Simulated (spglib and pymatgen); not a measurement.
Space group Pnma (No. 62); a = 9.514 Å, b = 4.528 Å, c = 6.841 Å, α = 90.00°, β = 90.00°, γ = 90.00°

```
atom  site  symmetry       x       y       z
----  ----  --------  ------  ------  ------
K       4c       .m.  0.1772  0.2500  0.1194
Ga      4c       .m.  0.0229  0.2500  0.5688
```

Which reflections appear in the electron diffraction pattern down [001]?

one of each Friedel pair, out to 0.70 1/Å (kinematic intensities, thin crystal, no double diffraction; above 0.5 % of the strongest):

| hkl | g (1/Å) | d (Å) | I (%) |
|---|---|---|---|
| 200 | 0.210 | 4.757 | 11 |
| 210 | 0.305 | 3.280 | 50 |
| 2 -1 0 | 0.305 | 3.280 | 50 |
| 400 | 0.420 | 2.379 | 12 |
| 020 | 0.442 | 2.264 | 100 |
| 410 | 0.475 | 2.106 | 2.1 |
| 4 -1 0 | 0.475 | 2.106 | 2.1 |
| 220 | 0.489 | 2.044 | 4.5 |
| 2 -2 0 | 0.489 | 2.044 | 4.5 |
| 420 | 0.610 | 1.640 | 6.2 |
| 4 -2 0 | 0.610 | 1.640 | 6.2 |
| 600 | 0.631 | 1.586 | 30 |
| 610 | 0.668 | 1.497 | 16 |
| 6 -1 0 | 0.668 | 1.497 | 16 |
| 230 | 0.695 | 1.439 | 11 |
| 2 -3 0 | 0.695 | 1.439 | 11 |

Coordinates from mp-1078864 of the Materials Project (computed, not measured). Worked out with spglib and pymatgen to 0.01 Å.
